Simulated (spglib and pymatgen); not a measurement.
# TbAl3Ni2 in P6/mmm

Space group P6/mmm (No. 191); a = 8.9790 Å, b = 8.9790 Å, c = 4.0405 Å, α = 90.00°, β = 90.00°, γ = 120.00°

```
atom  site  symmetry       x       y       z
----  ----  --------  ------  ------  ------
Tb      2d      -6m2  0.3333  0.6667  0.5000
Tb      1a     6/mmm  0.0000  0.0000  0.0000
Al      3f       mmm  0.0000  0.5000  0.0000
Al      6k       m2m  0.2971  0.2971  0.5000
Ni      6l       mm2  0.1808  0.3616  0.0000
```

**Question.** How many optical modes are there at Γ, of which symmetry, and which show in IR and Raman spectra?

**Answer.** Point group 6/mmm, 18 atoms in the primitive cell, 54 modes. Γ = 2A1g + 2A2g + 2B1g + B2g + 2E1g + 5E2g + 5A2u + 3B1u + 3B2u + 8E1u + 3E2u. Acoustic: A2u + E1u. IR active: 4A2u + 7E1u. Raman active: 2A1g + 2E1g + 5E2g. Silent: 2A2g + 2B1g + B2g + 3B1u + 3B2u + 3E2u. (Labels as in phonopy's character tables, standard setting.)

The structure is the DFT-relaxed one (GGA, GGA+U or r2SCAN) of Materials Project entry mp-1208327. (spglib and pymatgen; tolerance 0.01 Å.)
